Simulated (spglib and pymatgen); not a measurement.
Film: SmZnPd, P-62m (No. 189), a = b = 7.3332 Å, c = 3.9214 Å, α = β = 90.00°, γ = 120.00°.

Substrate: GaAs, F-43m (No. 216), a = b = c = 5.7502 Å, α = β = γ = 90.00°; face (111).

Q: Find a small coincidence cell for low-index faces of SmZnPd on GaAs (111), and its misfit.

A: Several could match; the one computed here: lattice matching after Zur and McGill, cells up to 250 Å², about 3 % in length and 1 % in angle, strain as put on the film; geometry alone, chemistry at the interface ignored.

```csv
film face,film meshes,substrate meshes,area (Å²),side 1 (Å),side 2 (Å),angle (°),strain 1 (%),strain 2 (%)
(001),4,13,186.1,14.66,14.66,60.0,-0.0,-0.0
(100),none,–,–,–,–,–,–,–
(110),none,–,–,–,–,–,–,–
(101),none,–,–,–,–,–,–,–
```

GaAs: Structure: Materials Project mp-2534, relaxed with DFT.

Structure: Materials Project mp-1080449, relaxed with DFT. Worked out with spglib and pymatgen to 0.01 Å.
